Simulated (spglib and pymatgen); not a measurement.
Space group R-3, hexagonal axes (No. 148); a = 16.2455 Å, b = 16.2455 Å, c = 8.9427 Å, α = 90.00°, β = 90.00°, γ = 120.00°

```tsv
atom	site	symmetry	x	y	z
Li	18f	1	0.1598	0.3916	0.1742
Zr	18f	1	0.0160	0.1214	0.1436
H	3a	-3.	0.0000	0.0000	0.0000
Cl	18f	1	0.1386	0.1198	0.3279
Cl	18f	1	0.1556	0.2567	0.0015
Cl	18f	1	0.0383	0.2643	0.3309
```

Primitive lattice vectors (Å):
```
 8.1227   4.6897   2.9809
-8.1227   4.6897   2.9809
 0.0000  -9.3793   2.9809
```

**Question.** Compute the reciprocal basis b1, b2, b3 (a_i·b_j = 2π δ_ij).

**Answer.** rows in 1/Å:
```
 0.3868   0.2233   0.7026
-0.3868   0.2233   0.7026
 0.0000  -0.4466   0.7026
```

Zone volume 0.3641 Å⁻³.

**Question.** Reduce the Γ-centred 4×4×4 Monkhorst–Pack mesh by symmetry and time reversal: how many points are left?

**Answer.** 14 of 64.

Coordinates from mp-1198972 of the Materials Project (computed, not measured). (spglib and pymatgen; tolerance 0.01 Å.)
